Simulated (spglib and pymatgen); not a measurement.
Space group P4/mmm (No. 123); a = b = 4.5908 Å, c = 7.6075 Å, α = β = γ = 90.00°

```
atom  site  symmetry       x       y       z
----  ----  --------  ------  ------  ------
Yb      1a     4/mmm  0.0000  0.0000  0.0000
In      4i      2mm.  0.0000  0.5000  0.3084
In      1c     4/mmm  0.5000  0.5000  0.0000
Co      1b     4/mmm  0.0000  0.0000  0.5000
```

Generate every atomic position in the conventional cell.

7 atoms, in fractional coordinates:

| atom | x | y | z |
|---|---|---|---|
| Yb | 0.0000 | 0.0000 | 0.0000 |
| In | 0.0000 | 0.5000 | 0.3084 |
| In | 0.0000 | 0.5000 | 0.6916 |
| In | 0.5000 | 0.0000 | 0.3084 |
| In | 0.5000 | 0.0000 | 0.6916 |
| In | 0.5000 | 0.5000 | 0.0000 |
| Co | 0.0000 | 0.0000 | 0.5000 |

Structure: Materials Project mp-20972, relaxed with DFT. Worked out with spglib and pymatgen to 0.01 Å.
